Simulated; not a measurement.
# A hypothetical structure for CdP2Rh2

Starting from a made-up structure for CdP2Rh2, the aim is the relaxed cell, its shortest contacts and, where a second run follows, its electronic structure.

Calculated with an electronic-structure code; DFT, PBE, plane-wave PAW, files of the set soft_1, scalar-relativistic, no spin, cell and ions relaxed at zero pressure; PAW set soft_1.

### 1. Starting point

The structure is monoclinic, space group C2/m (No. 12). The conventional cell has a = 5.161 Å, b = 5.128 Å, c = 6.156 Å, α = 90.00°, β = 114.70°, γ = 90.00°. Nearest to Cd lie 8 P at 2.99 to 3.03 Å and 8 Rh at 3.33 to 3.34 Å. Nearest to Rh lie 4 P at 2.19 to 2.21 Å and 4 Rh at 2.56 to 2.58 Å and 4 Cd at 3.33 to 3.34 Å. P has 4 Rh at 2.19 to 2.21 Å and 4 Cd at 2.99 to 3.03 Å nearest. Farther neighbours are not listed.

### 2. Relaxing cell and atoms

The guessed cell has no reason to be at equilibrium. It is relaxed with the atoms, within the space group of the guess.

Input file input.yaml:

```yaml
crystal:
  lattice:
    - [2.5805, -2.564, 0.0]
    - [2.5805, 2.564, 0.0]
    - [-2.572389706, 0.0, 5.592776341]
  atoms:
    - { symbol: Cd, position: [0.0, 0.0, 0.0] }
    - { symbol: Rh, position: [0.2495, 0.7505, 0.5] }
    - { symbol: Rh, position: [0.7505, 0.2495, 0.5] }
    - { symbol: P, position: [0.6435, 0.6435, 0.2784] }
    - { symbol: P, position: [0.3565, 0.3565, 0.7216] }
kpoints:
  mp_grid: { grid: [8, 8, 5] }
scf:
  occupations: { method: fermi_dirac, width: 0.05 }
hamiltonian:
  xc: pbe
  pseudopotentials: { kind: paw, paw: { folder: soft_1 } }
relax:
  f_tol: 0.015
  max_steps: 70
  cell: {}
output:
  forces: true
  stress: true
```

The run is started by

```bash
dft run input.yaml --threads 4 --pin off --max-ram 8192MiB --backend cpu --events-out ev --progress --plain --runs-dir out
```

Numbers of over 12 decimals in the logs are rounded to 6 here.

The log of the run:

```text
Engine: dft, aarch64-unknown-linux-gnu
Pseudopotentials: kind: paw
Pseudopotential: Cd, paw, valence charge 20, recommended cutoff 420 eV (normal), soft_1/Cd.paw
Pseudopotential: Rh, paw, valence charge 17, recommended cutoff 420 eV (normal), soft_1/Rh.paw
Pseudopotential: P, paw, valence charge 5, recommended cutoff 420 eV (normal), soft_1/P.paw
Functional definition: PBE
  parameter kappa = 0.804
  parameter beta = 0.066725
  exchange = pbe_x(kappa = kappa, mu = beta*pi^2/3)
  correlation = pbe_c(beta = beta)
Crystal: 5 atoms, lattice volume = 74.008 Å³
Basis set: ecut = 420 eV, 1439 PW (Γ), exchange–correlation on 50×50×90 points (8 copies of the dense FFT grid, shifted against one another)
Bands: 39, of which v1, the nominal top of the filled ones, is band 32 counted from 1 (31 counted from 0)
Symmetry: 4 space group operations
Space group: C2/m (ITA 12), of the structure as read, at distance tolerance 4.2e-5 Å
k-points: 93 of 320
Non-local potential: Cd, projectors of the file, l = 0: 3, l = 1: 2, l = 2: 2, l = 3: 1
Non-local potential: Rh, projectors of the file, l = 0: 3, l = 1: 2, l = 2: 2, l = 3: 1
Non-local potential: P, projectors of the file, l = 0: 2, l = 1: 2, l = 2: 1
PAW form: soft (Blöchl's): semilocal exchange-correlation on the pseudo side does not see the compensation charge
PAW one-centre angular grid: Cd, 590 points (default); XC on 64 Gauss nodes
PAW one-centre angular grid: Rh, 590 points (default); XC on 64 Gauss nodes
PAW one-centre angular grid: P, 110 points (default); XC on 64 Gauss nodes
Initial density: superposition of atomic densities (chi_scale 0.1, normalization cell, long waves kept (reshape's long-wave potential 0.05 eV rms))
Initial wavefunctions: pseudopotential atomic-orbital guess
Functional: x = pbe(κ = 0.804, μ = 0.219515), c = pbe(β = 0.066725)
SCF iter   1: F=—  HF=-22575.315068 eV  |F-HF|=—  |Δ(HF+E_count)|=         —  Δρ=1.37e-1  dr2=2.25e1  ethr=3.10e-3  ⟨swp⟩=7.3  Hψ=15507  notcnv=0  defer=2
preconditioner: auto → Kerker (q_TF=auto, 2.663 Å⁻¹)  [metal: Δε(μ)=0.027 eV  Ē_g=9.998 eV  σ=0.050 eV  W_gap=0.13  n_scr=24 (ndim 8)  ℏωp=27.3 eV  f_vac=0.000  D(μ)=2.43/eV (n_scr^D=22)]
SCF iter   2: F=—  HF=-22572.405813 eV  |F-HF|=—  |Δ(HF+E_count)|=    2.91e0  Δρ=6.24e-2  dr2=5.46e0  ethr=3.10e-3  ⟨swp⟩=2.8  Hψ=7378  notcnv=0  defer=139
SCF iter   3: F=—  HF=-22571.610386 eV  |F-HF|=—  |Δ(HF+E_count)|=   7.95e-1  Δρ=1.18e-2  dr2=3.30e-1  ethr=3.10e-3  ⟨swp⟩=2.8  Hψ=5751  notcnv=0  defer=135
SCF iter   4: F=—  HF=-22571.556037 eV  |F-HF|=—  |Δ(HF+E_count)|=   5.43e-2  Δρ=3.93e-3  dr2=4.20e-2  ethr=5.16e-4  ⟨swp⟩=2.9  Hψ=4900  notcnv=0  defer=122
SCF iter   5: F=—  HF=-22571.547362 eV  |F-HF|=—  |Δ(HF+E_count)|=   8.68e-3  Δρ=1.80e-3  dr2=8.17e-3  ethr=6.57e-5  ⟨swp⟩=2.3  Hψ=5787  notcnv=0  defer=112
SCF iter   6: F=—  HF=-22571.545376 eV  |F-HF|=—  |Δ(HF+E_count)|=   1.99e-3  Δρ=4.66e-4  dr2=5.14e-4  ethr=1.28e-5  ⟨swp⟩=2.0  Hψ=4991  notcnv=0  defer=112
SCF iter   7: F=—  HF=-22571.545269 eV  |F-HF|=—  |Δ(HF+E_count)|=   1.08e-4  Δρ=1.43e-4  dr2=2.27e-5  ethr=8.03e-7  ⟨swp⟩=2.1  Hψ=4641  notcnv=0  defer=112
SCF iter   8: F=—  HF=-22571.545301 eV  |F-HF|=—  |Δ(HF+E_count)|=   3.20e-5  Δρ=2.81e-5  dr2=6.31e-7  ethr=3.55e-8  ⟨swp⟩=2.1  Hψ=4939  notcnv=0  defer=112
SCF iter   9: F=-22571.545301 eV  HF=-22571.545301 eV  |F-HF|=2.47e-8  |Δ(HF+E_count)|=   1.86e-7  Δρ=8.78e-6  dr2=6.79e-8  ethr=1.56e-10  ⟨swp⟩=5.0  Hψ=12169  notcnv=0
SCF 1 converged in 9 iterations: F = -22571.545301 eV  dr2 = 6.79e-8
  greatest PAW one-centre occupation: 1.000 electrons in one spin orbital (limit 2), on the Cd atom at site 0 (counted from 0), in its partial waves of l = 0
relax step   1: F+E_penalty+E_count = -22571.54530079 eV  Δ(F+E_penalty+E_count) = +0.000e0 eV  max|allowed force component| = 4.020e0 eV/Å  Δτ_max = 0.0000 Å  P = +40.921 GPa  Ω = 74.008 Å³  (9 SCF iters, dr2 threshold 1.00e-7 eV, accepted)
Crystal: 5 atoms, lattice volume = 83.687 Å³
Basis set: ecut = 420 eV, 1631 PW (Γ), exchange–correlation on 50×50×90 points (8 copies of the dense FFT grid, shifted against one another)
Initial density: handed on by an earlier stage of this run
Initial wavefunctions: those handed on with the density
iter 1 solved again at ethr=5.42e-4 eV; its pass at ethr=3.10e-3 eV (dr2=3.47e-1 eV) is discarded
SCF iter   1: F=—  HF=-22573.172841 eV  |F-HF|=—  |Δ(HF+E_count)|=         —  Δρ=1.55e-2  dr2=3.52e-1  ethr=5.42e-4  ⟨swp⟩=1.7  Hψ=19739  notcnv=0
preconditioner: auto → Kerker (q_TF=auto, 2.609 Å⁻¹)  [metal: Δε(μ)=0.024 eV  Ē_g=8.886 eV  σ=0.050 eV  W_gap=0.12  n_scr=32 (ndim 8)  ℏωp=25.7 eV  f_vac=0.000  D(μ)=2.05/eV (n_scr^D=10)]
SCF iter   2: F=—  HF=-22573.129723 eV  |F-HF|=—  |Δ(HF+E_count)|=   4.31e-2  Δρ=8.45e-3  dr2=1.06e-1  ethr=5.42e-4  ⟨swp⟩=2.0  Hψ=4056  notcnv=0
SCF iter   3: F=—  HF=-22573.111268 eV  |F-HF|=—  |Δ(HF+E_count)|=   1.85e-2  Δρ=1.26e-3  dr2=3.68e-3  ethr=1.66e-4  ⟨swp⟩=2.0  Hψ=5744  notcnv=0
SCF iter   4: F=—  HF=-22573.110565 eV  |F-HF|=—  |Δ(HF+E_count)|=   7.03e-4  Δρ=4.67e-4  dr2=5.55e-4  ethr=5.76e-6  ⟨swp⟩=2.4  Hψ=5094  notcnv=0
SCF iter   5: F=—  HF=-22573.110473 eV  |F-HF|=—  |Δ(HF+E_count)|=   9.17e-5  Δρ=2.74e-4  dr2=9.02e-5  ethr=8.67e-7  ⟨swp⟩=2.0  Hψ=5369  notcnv=0
SCF iter   6: F=—  HF=-22573.110511 eV  |F-HF|=—  |Δ(HF+E_count)|=   3.80e-5  Δρ=8.36e-5  dr2=1.15e-5  ethr=1.41e-7  ⟨swp⟩=2.0  Hψ=6307  notcnv=0
SCF iter   7: F=—  HF=-22573.110510 eV  |F-HF|=—  |Δ(HF+E_count)|=   1.82e-6  Δρ=2.13e-5  dr2=8.19e-7  ethr=1.79e-8  ⟨swp⟩=2.1  Hψ=5126  notcnv=0
SCF iter   8: F=-22573.110509 eV  HF=-22573.110509 eV  |F-HF|=4.88e-8  |Δ(HF+E_count)|=   8.43e-8  Δρ=7.48e-6  dr2=9.30e-8  ethr=7.81e-10  ⟨swp⟩=4.7  Hψ=11744  notcnv=0
SCF 2 converged in 8 iterations: F = -22573.110509 eV  dr2 = 9.30e-8
relax step   2: F+E_penalty+E_count = -22573.11050942 eV  Δ(F+E_penalty+E_count) = -1.565e0 eV  max|allowed force component| = 1.052e0 eV/Å  Δτ_max = 0.0187 Å  P = +10.257 GPa  Ω = 83.687 Å³  energy of the carried Pulay correction = -5.513e-3 eV  (8 SCF iters, dr2 threshold 5.00e-7 eV, accepted)
Crystal: 5 atoms, lattice volume = 87.825 Å³
Basis set: ecut = 420 eV, 1719 PW (Γ), exchange–correlation on 50×50×90 points (8 copies of the dense FFT grid, shifted against one another)
iter 1 solved again at ethr=8.29e-5 eV; its pass at ethr=3.10e-3 eV (dr2=5.30e-2 eV) is discarded
SCF iter   1: F=—  HF=-22573.283183 eV  |F-HF|=—  |Δ(HF+E_count)|=         —  Δρ=5.90e-3  dr2=5.54e-2  ethr=8.29e-5  ⟨swp⟩=2.0  Hψ=17904  notcnv=0
[...]
relax step  44: F+E_penalty+E_count = -22573.60656845 eV  Δ(F+E_penalty+E_count) = -8.675e-3 eV  max|allowed force component| = 1.028e-2 eV/Å  Δτ_max = 0.0331 Å  P = +0.123 GPa  Ω = 114.874 Å³  energy of the carried Pulay correction = -3.280e-4 eV  (6 SCF iters, dr2 threshold 5.00e-7 eV, accepted)
relax step  45: F+E_penalty+E_count = -22573.61629688 eV  Δ(F+E_penalty+E_count) = -9.728e-3 eV  max|allowed force component| = 4.091e-2 eV/Å  Δτ_max = 0.0469 Å  P = +0.177 GPa  Ω = 116.242 Å³  energy of the carried Pulay correction = -6.918e-4 eV  (6 SCF iters, dr2 threshold 5.00e-7 eV, accepted)
relax step  46: F+E_penalty+E_count = -22573.62217740 eV  Δ(F+E_penalty+E_count) = -5.881e-3 eV  max|allowed force component| = 7.148e-2 eV/Å  Δτ_max = 0.0407 Å  P = +0.116 GPa  Ω = 117.301 Å³  energy of the carried Pulay correction = -9.710e-4 eV  (6 SCF iters, dr2 threshold 5.00e-7 eV, accepted)
relax step  47: F+E_penalty+E_count = -22573.62490174 eV  Δ(F+E_penalty+E_count) = -2.724e-3 eV  max|allowed force component| = 3.796e-2 eV/Å  Δτ_max = 0.0619 Å  P = +0.024 GPa  Ω = 117.742 Å³  energy of the carried Pulay correction = -1.075e-3 eV  (6 SCF iters, dr2 threshold 4.46e-7 eV, accepted)
relax step  48: F+E_penalty+E_count = -22573.62519895 eV  Δ(F+E_penalty+E_count) = -2.972e-4 eV  max|allowed force component| = 3.376e-2 eV/Å  Δτ_max = 0.0066 Å  P = +0.042 GPa  Ω = 117.103 Å³  energy of the carried Pulay correction = -9.105e-4 eV  (6 SCF iters, dr2 threshold 9.01e-8 eV, accepted)
relax step  49: F+E_penalty+E_count = -22573.62552142 eV  Δ(F+E_penalty+E_count) = -3.225e-4 eV  max|allowed force component| = 2.524e-3 eV/Å  Δτ_max = 0.0070 Å  P = -0.011 GPa  Ω = 117.489 Å³  energy of the carried Pulay correction = -1.013e-3 eV  (5 SCF iters, dr2 threshold 7.12e-8 eV, accepted)
relax step  50: F+E_penalty+E_count = -22573.62553529 eV  Δ(F+E_penalty+E_count) = -1.386e-5 eV  max|allowed force component| = 1.742e-3 eV/Å  Δτ_max = 0.0026 Å  P = +0.002 GPa  Ω = 117.469 Å³  energy of the carried Pulay correction = -1.007e-3 eV  (7 SCF iters, accepted)
relax step  51: F+E_penalty+E_count = -22573.63009495 eV  Δ(F+E_penalty+E_count) = -4.560e-3 eV  max|allowed force component| = 3.940e-3 eV/Å  Δτ_max = 0.0000 Å  P = +0.058 GPa  Ω = 117.469 Å³  stress off target by 1.72e-1 GPa  SCF on the basis re-selected at this cell (its energy is not comparable with the rows above)  (9 SCF iters)
relax step  52: F+E_penalty+E_count = -22573.63148412 eV  Δ(F+E_penalty+E_count) = -1.389e-3 eV  max|allowed force component| = 1.507e-2 eV/Å  Δτ_max = 0.0324 Å  P = +0.052 GPa  Ω = 117.647 Å³  energy of the carried Pulay correction = -4.071e-5 eV  (6 SCF iters, dr2 threshold 7.37e-8 eV, accepted)
relax step  53: F+E_penalty+E_count = -22573.63178699 eV  Δ(F+E_penalty+E_count) = -3.029e-4 eV  max|allowed force component| = 2.158e-2 eV/Å  Δτ_max = 0.0224 Å  P = +0.000 GPa  Ω = 117.912 Å³  energy of the carried Pulay correction = -1.127e-4 eV  (6 SCF iters, dr2 threshold 2.73e-8 eV, accepted)
relax step  54: F+E_penalty+E_count = -22573.63185341 eV  Δ(F+E_penalty+E_count) = -6.642e-5 eV  max|allowed force component| = 3.142e-3 eV/Å  Δτ_max = 0.0017 Å  P = -0.025 GPa  Ω = 117.866 Å³  energy of the carried Pulay correction = -9.904e-5 eV  (4 SCF iters, dr2 threshold 2.91e-8 eV, accepted)
iter 1 solved again at ethr=1.20e-6 eV; its pass at ethr=3.10e-3 eV (dr2=7.67e-4 eV) is discarded
SCF iter   1: F=—  HF=-22573.597641 eV  |F-HF|=—  |Δ(HF+E_count)|=         —  Δρ=9.60e-4  dr2=2.55e-4  ethr=1.20e-6  ⟨swp⟩=3.9  Hψ=25748  notcnv=0
preconditioner: auto → LDOS  [metal: Δε(μ)=0.013 eV  Ē_g=8.408 eV  σ=0.050 eV  W_gap=0.06  n_scr=34 (ndim 8)  ℏωp=21.6 eV  f_vac=0.167  D(μ)=1.84/eV (n_scr^D=12)  β→1.0]
SCF iter   2: F=—  HF=-22573.632067 eV  |F-HF|=—  |Δ(HF+E_count)|=   3.44e-2  Δρ=2.11e-4  dr2=2.22e-4  ethr=3.99e-7  ⟨swp⟩=2.6  Hψ=6082  notcnv=0
SCF iter   3: F=—  HF=-22573.631653 eV  |F-HF|=—  |Δ(HF+E_count)|=   4.13e-4  Δρ=1.16e-4  dr2=4.04e-5  ethr=3.46e-7  ⟨swp⟩=2.0  Hψ=3922  notcnv=0
SCF iter   4: F=—  HF=-22573.632030 eV  |F-HF|=—  |Δ(HF+E_count)|=   3.76e-4  Δρ=5.61e-5  dr2=1.24e-5  ethr=6.31e-8  ⟨swp⟩=1.9  Hψ=3873  notcnv=0
SCF iter   5: F=—  HF=-22573.632066 eV  |F-HF|=—  |Δ(HF+E_count)|=   3.62e-5  Δρ=1.41e-5  dr2=4.59e-7  ethr=1.94e-8  ⟨swp⟩=2.0  Hψ=5294  notcnv=0
SCF iter   6: F=—  HF=-22573.632067 eV  |F-HF|=—  |Δ(HF+E_count)|=   9.45e-7  Δρ=3.53e-6  dr2=2.95e-8  ethr=7.17e-10  ⟨swp⟩=2.0  Hψ=5341  notcnv=0
SCF iter   7: F=—  HF=-22573.632067 eV  |F-HF|=—  |Δ(HF+E_count)|=   2.26e-9  Δρ=8.81e-7  dr2=1.64e-9  ethr=4.60e-11  ⟨swp⟩=2.0  Hψ=5348  notcnv=0
SCF iter   8: F=—  HF=-22573.632067 eV  |F-HF|=—  |Δ(HF+E_count)|=  1.67e-10  Δρ=2.68e-7  dr2=1.13e-10  ethr=2.57e-12  ⟨swp⟩=2.1  Hψ=5316  notcnv=0
SCF iter   9: F=-22573.632067 eV  HF=-22573.632067 eV  |F-HF|=1.46e-11  |Δ(HF+E_count)|=  4.37e-11  Δρ=1.07e-7  dr2=1.92e-11  ethr=1.00e-12  ⟨swp⟩=5.5  Hψ=13237  notcnv=0
SCF 55 converged in 9 iterations: F = -22573.632067 eV  dr2 = 1.92e-11
relax step  55: F+E_penalty+E_count = -22573.63206704 eV  Δ(F+E_penalty+E_count) = -2.136e-4 eV  max|allowed force component| = 2.942e-3 eV/Å  Δτ_max = 0.0000 Å  P = -0.025 GPa  Ω = 117.866 Å³  stress off target by 3.26e-2 GPa  SCF on the basis re-selected at this cell (its energy is not comparable with the rows above)  (9 SCF iters)
basis re-selected at this cell: Δ(F+E_penalty+E_count) = -2.136e-4 eV, ΔP = -0.000 GPa vs the last step (what re-selecting the basis moved, of the pressure what is left beyond the Pulay correction that the steps carried, after the strain that the cell walked since its last selection, with what the two solves' SCF thresholds leave and, on support functions, any second-order correction that the steps lacked; it is no m [...]
SCF converged after 9 iterations
Free energy (F): -22573.632067 eV
Harris-Foulkes:  -22573.632067 eV  (|F-HF|=1.46e-11)
Internal energy: -22573.616568 eV  (E = F + TS)
E sigma→0 (E₀):  -22573.624318 eV
Entropy (-TS):   -0.015499 eV (-3.100 meV/atom)
Fermi energy:    9.237571 eV
--- Per-component energies (eV) ---
  E_band       = -1096.818395
  E_kinetic    = 1656.481209
  E_local      = -10664.581215  (includes V_loc(G=0)·N_el)
  E_nonlocal   = 779.135637
  E_hartree    = 4554.001969
  E_xc         = -705.993354
  E_vxc        = -824.547853  (∫ρ·V_xc dr)
  E_paw        = -12422.474320  (= ΣΔE_a)
  E_vpaw       = -1151.310937  (= ΣTr[D̂ρ^β])
  E_aug_tail   = 0.000717  (compensation charges beyond the density's cutoff)
  E_ewald      = -5770.187210
  E_smearing   = -0.015499  (= −TS)
  E_closure    = 0.000000  (closes the sum)
  Σ components = -22573.632067   (vs F -22573.632067, Δ=0.00e0)
--- Forces (eV/Å), atoms counted from 1 ---
  atom   1  Cd     0.00000000     0.00000000     0.00000000
  atom   2  Rh    -0.00000000    -0.00294179     0.00000000
  atom   3  Rh     0.00000000     0.00294179     0.00000000
  atom   4  P     -0.00007957    -0.00000000     0.00276678
  atom   5  P      0.00007957     0.00000000    -0.00276678
  max |Σ_I F_I| component: 0.00e0 eV/Å
--- Stress (GPa, compression-positive) ---
       -0.030630      -0.000000       0.005456
       -0.000000      -0.027825      -0.000000
        0.005456      -0.000000      -0.017092
  P = ⅓ Tr σ = -0.0252 GPa (-0.252 kbar)
--- Relaxed structure (49 steps of the walk, 45 accepted, 6 SCFs on fresh bases) ---
  F+E_penalty+E_count = -22573.63206704 eV   max|allowed force component| = 2.942e-3 eV/Å   (the final SCF, on the basis selected at the relaxed cell)
  cell:  # Å, volume = 117.8662 Å³
    - [2.551608, -2.742453, 1.004994]
    - [2.551608, 2.742453, 1.004994]
    - [-0.365442, -3.1157511888007036e-16, 8.277891]
  atoms:
    - { symbol: Cd, position: [-7.838224030157683e-19, -7.753652877857719e-19, -7.211502544950561e-19] }
    - { symbol: Rh, position: [0.250065, 0.749935, 0.5] }
    - { symbol: Rh, position: [0.749935, 0.250065, 0.5] }
    - { symbol: P, position: [0.830764, 0.830764, 0.335818] }
    - { symbol: P, position: [0.169236, 0.169236, 0.664182] }
```

Wall time 3 min (4 threads of Arm Neoverse V2, shared host); peak memory 0.67 GiB; 12 min of CPU time.

Step by step (22 of 55):

```tsv
step	energy less that of the first step (eV)	largest force component (eV/Å)	pressure (GPa)	volume (Å³)
1	0.0000	4.0197	40.92	74.01
4	-1.7497	0.0630	0.34	90.16
6	-1.7845	0.0795	-0.56	95.60
9	-1.8064	0.0703	-0.06	95.27
11	-1.8676	0.0728	-0.13	91.94
14	-1.8948	0.0330	0.12	89.93
16	-1.8979	0.0223	0.08	88.63
19	-1.9477	0.0905	-0.87	92.03
22	-1.9829	0.0285	0.08	96.76
24	-1.9829	0.0024	0.01	96.82
27	-1.9964	0.0205	0.15	98.85
29	-2.0036	0.0812	0.15	104.58
32	-2.0044	0.0099	-0.02	105.81
34	-2.0048	0.0014	0.00	105.30
37	-2.0237	0.0627	0.23	109.42
40	-2.0323	0.1973	0.09	114.93
42	-2.0375	0.0026	0.00	113.68
45	-2.0710	0.0409	0.18	116.24
47	-2.0796	0.0380	0.02	117.74
50	-2.0802	0.0017	0.00	117.47
52	-2.0862	0.0151	0.05	117.65
55*	-2.0868	0.0029	-0.03	117.87
```

Relaxation steps marked * repeat the geometry before them on a plane-wave basis chosen anew for their cell, so energy and pressure can jump there. Other such steps can lie between the rows shown. Relaxation steps 7, 23, 30, 40 were tried and not accepted.

Forces are held to the 4 operations that the run works with; a distortion that breaks them can't arise in this run.

```tsv
cell as run	before	after	change
a (Å)	3.638	3.878	+6.6 %
b (Å)	3.638	3.878	+6.6 %
c (Å)	6.156	8.286	+34.6 %
α (°)	107.24	76.71	-28.5 %
β (°)	107.24	76.71	-28.5 %
γ (°)	89.63	90.00	+0.4 %
volume (Å³/atom)	14.80	23.57	+59.3 %
```

The atoms that moved most (Å, as changes of fractional coordinates times the final cell):

```tsv
atom	dx	dy	dz	length
P4	0.935	0.000	0.852	1.265
P5	-0.935	0.000	-0.852	1.265
```

The relaxed structure:

```xyz
5
Lattice="2.5516 -2.7425 1.0050 2.5516 2.7425 1.0050 -0.3654 0.0000 8.2779" Properties=species:S:1:pos:R:3 pbc="T T T"
Cd    0.0000    0.0000    0.0000
Rh    2.3689    1.3709    5.1439
Rh    2.3689   -1.3709    5.1439
P     4.1168    0.0000    4.4497
P     0.6209    0.0000    5.8382
```

Numbers from this step:

```yaml
free_energy: -22573.6321 eV
energy_at_zero_smearing: -22573.6243 eV
smearing_term_ts: 0.01550 eV
fermi_energy: 9.238 eV
electrons: 64
symmetry_operations: 4
pressure: -0.02518 GPa
```

Shortest distances by pair of elements, guess and relaxed (not always the same contact):

```tsv
pair	guess (Å)	relaxed (Å)
P–Rh	2.188	2.327
Cd–P	2.993	2.632
Rh–Rh	2.559	2.742
P–P	3.114	3.759
Cd–Cd	3.638	3.878
```

The relaxation ends with a largest force component of 0.0029 eV/Å and a pressure of -0.03 GPa.

### 3. What came out

```json
{
  "space group, relaxed": "C2/m",
  "conventional cell": "a = 5.485, b = 5.485, c = 8.286 Å; α = 90.0°, β = 109.0°, γ = 90.0°",
  "volume per atom": "23.57 Å³ (guess 14.80)"
}
```

What this shows: CdP2Rh2 relaxes to C2/m with a = 5.485, b = 5.485 and c = 8.286 Å. The guessed volume was 37 % too small. The space group C2/m was held in the relaxation, so the end point is a stationary structure within it and may be a saddle against distortions or other arrangements. Mesh and cutoff weren't tested. A vector of the cell changed its length by 35 %, so the starting arrangement is largely lost and the mesh was laid for another shape. No dispersion term is used, so weakly bound directions may come out too long. The runs have no spin, and magnetism wasn't tested. Nothing here tests whether the compound is stable against decomposition.

[Logs are printed without paths, hosts, clocks, repeated set-up lines and the standing remarks that a program may print on its own settings, such as how far it seeks lower states.]

[Hosts, paths, dates, database ids (printed as entryN), source tags and the programs' standing remarks are cut or masked in the printed files.]
